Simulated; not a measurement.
# Worked example: self-consistent single point of Hf (P-3m1, 2 atoms in the cell) in the unnamed code

Method of the run: PBE, PAW files (plane waves; the unnamed code).

Input:

Input for the unnamed code:
```yaml
# Hf
crystal:
  lattice:
    - [1.60297500, -2.77643400, 0.00000000]
    - [1.60297500, 2.77643400, 0.00000000]
    - [0.00000000, 0.00000000, 5.07525000]
  atoms:
    - { symbol: Hf, position: [0.33333300, 0.66666700, 0.25985200] }
    - { symbol: Hf, position: [0.66666700, 0.33333300, 0.75000000] }
basis:
  ecutwfc: 420.0 eV
kpoints:
  mp_grid:
    grid: [12, 12, 7]
hamiltonian:
  xc: pbe
  pseudopotentials:
    paw: { folder: ./paw }
    kind: paw
scf:
  occupations:
    method: fermi_dirac
    width: 0.1 eV
output:
  forces: true
  eigenvalues: true
  stress: true
```

The program printed (abridged):

```
WARN the atoms were moved onto the symmetric positions of the space group found under crystal.symmetry.tolerance 1.0e-5 (fractional …
WARN dft: RAYON_NUM_THREADS=1 ignored (pool sized by the plan → 1); use --threads N
Pseudopotentials: kind: paw
Pseudopotential: Hf, paw, valence charge 26
Crystal: 2 atoms, lattice volume = 45.175 Å³
Basis set: ecut = 420 eV, 881 PW (Γ), exchange–correlation on 48×48×72 points (8 copies of the dense FFT grid, shifted against one another)
Bands: 32, of which v1, the nominal top of the filled ones, is band 26 counted from 1 (25 counted from 0)
Symmetry: 12 space group operations
Space group: P-3m1 (ITA 164), of the structure as read, at distance tolerance 3.6e-5 Å
k-points: 112 of 1008
Initial density: superposition of atomic densities (chi_scale 0.1, normalization cell)
Initial wavefunctions: pseudopotential atomic-orbital guess
Eigensolver: davidson
Functional: x = pbe(κ = 0.804, μ = 0.2195149727645171), c = pbe(β = 0.06672455060314922)
SCF iter   1: F=—  HF=-31444.662713 eV  |F-HF|=—  |Δ(HF+E_count)|=         —  Δρ=3.56e-2  dr2=7.15e-1  ethr=3.10e-3  ⟨swp⟩=5.5  Hψ=12547  notcnv=0
all-band conjugate gradients solve this SCF's bands
preconditioner: auto → Kerker (q_TF=auto, 2.793 Å⁻¹)
SCF iter   2: F=—  HF=-31444.529695 eV  |F-HF|=—  |Δ(HF+E_count)|=   1.33e-1  Δρ=2.29e-2  dr2=2.94e-1  ethr=1.38e-3  ⟨swp⟩=3.0  Hψ=7041  notcnv=0
SCF iter   3: F=—  HF=-31444.481824 eV  |F-HF|=—  |Δ(HF+E_count)|=   4.79e-2  Δρ=8.76e-3  dr2=4.21e-2  ethr=5.66e-4  ⟨swp⟩=2.0  Hψ=6343  notcnv=0
SCF iter   4: F=—  HF=-31444.435021 eV  |F-HF|=—  |Δ(HF+E_count)|=   4.68e-2  Δρ=3.32e-3  dr2=2.51e-3  ethr=8.10e-5  ⟨swp⟩=2.1  Hψ=7212  notcnv=0
SCF iter   5: F=—  HF=-31444.436262 eV  |F-HF|=—  |Δ(HF+E_count)|=   1.24e-3  Δρ=8.79e-4  dr2=3.80e-4  ethr=4.82e-6  ⟨swp⟩=2.2  Hψ=6521  notcnv=0
SCF iter   6: F=—  HF=-31444.436498 eV  |F-HF|=—  |Δ(HF+E_count)|=   2.36e-4  Δρ=1.74e-4  dr2=1.17e-5  ethr=7.31e-7  ⟨swp⟩=2.1  Hψ=6531  notcnv=0
SCF iter   7: F=—  HF=-31444.436509 eV  |F-HF|=—  |Δ(HF+E_count)|=   1.13e-5  Δρ=4.44e-5  dr2=9.34e-7  ethr=2.26e-8  ⟨swp⟩=2.7  Hψ=6856  notcnv=0
SCF iter   8: F=-31444.436509 eV  HF=-31444.436509 eV  |F-HF|=1.55e-8  |Δ(HF+E_count)|=   2.75e-7  Δρ=9.41e-6  dr2=4.53e-8  ethr=1.92e-10  ⟨swp⟩=10.1  Hψ=22186  notcnv=0
SCF 1 converged in 8 iterations: F = -31444.436509 eV  dr2 = 4.53e-8
SCF converged after 8 iterations
Free energy (F): -31444.436509 eV
Harris-Foulkes:  -31444.436509 eV  (|F-HF|=1.55e-8)
Internal energy: -31444.380839 eV  (E = F + TS)
E sigma→0 (E₀):  -31444.408674 eV
Entropy (-TS):   -0.055670 eV (-27.835 meV/atom)
Fermi energy:    17.954566 eV
--- Per-component energies (eV) ---
  E_band       = -29.394117
  E_kinetic    = 817.248692
  E_local      = -12683.730647  (includes V_loc(G=0)·N_el)
  E_nonlocal   = 115.744893
  E_hartree    = 6173.194754
  E_xc         = -533.024057
  E_vxc        = -509.417499  (∫ρ·V_xc dr)
  E_paw        = -15392.691989  (= ΣΔE_a)
  E_vpaw       = -115.619817  (= ΣTr[D̂ρ^β])
  E_aug_tail   = 0.000160  (compensation charges beyond the density's cutoff)
  E_ewald      = -9941.122646
  E_smearing   = -0.055670  (= −TS)
  E_closure    = 0.000000  (closes the sum)
  Σ components = -31444.436509   (vs F -31444.436509, Δ=0.00e0)
--- Forces (eV/Å), atoms counted from 1 ---
  atom   1  Hf    -0.00000000     0.00000000    -0.17369558
  atom   2  Hf     0.00000000     0.00000000     0.17369558
  max |Σ_I F_I| component: 0.00e0 eV/Å
--- Stress (GPa, compression-positive) ---
       -0.146576      -0.000000       0.000000
        0.000000      -0.146576       0.000000
        0.000000      -0.000000       0.032215
  P = ⅓ Tr σ = -0.0870 GPa (-0.870 kbar)
  The stress holds the Pulay correction. Without it, at fixed plane waves, as pw.x and ABINIT print it: P = -0.1381 GPa
--- Band table (eV; the first three rows and the last of 112) ---
  k-point 0: bands = ["-44.0002", "-43.9312", "-13.0925", "-12.3760", "-12.3760", "-12.2502", "-12.2502", "-12.2473", "6.0631", "6.0942", "6.0957", "6.0957", "6.0967", "6.0967", "6.1013", "6.1090", "6.1090", "6.1169", "6.1352", "6.1352", "6.1736", [...]
  k-point 1: bands = ["-43.9969", "-43.9346", "-13.0537", "-12.3700", "-12.3700", "-12.2916", "-12.2563", "-12.2563", "6.0636", "6.0862", "6.0862", "6.0953", "6.0984", "6.1012", "6.1012", "6.1112", "6.1112", "6.1177", "6.1384", "6.1384", "6.1737", [...]
  k-point 2: bands = ["-43.9877", "-43.9438", "-12.9442", "-12.4134", "-12.3533", "-12.3533", "-12.2732", "-12.2732", "6.0659", "6.0802", "6.0802", "6.0882", "6.0920", "6.0920", "6.1025", "6.1176", "6.1235", "6.1235", "6.1420", "6.1420", "6.1742", [...]
  k-point 111: bands = ["-43.9270", "-43.9270", "-12.8916", "-12.8916", "-12.7294", "-12.6576", "-12.3869", "-12.3869", "6.0878", "6.0955", "6.0955", "6.0988", "6.1050", "6.1050", "6.1085", "6.1144", "6.1144", "6.1180", "6.1180", "6.1182", "6.1561", [...]
```

The run converged in 8 iterations.

The starting cell has typed, rounded lattice constants, without a prior relaxation at this level. Its lattice was rescaled by up to half a per cent. One atom was moved a little off its site on purpose. Spin-orbit coupling is off. The unnamed code's pressure includes its estimate of the finite-basis (Pulay) stress.
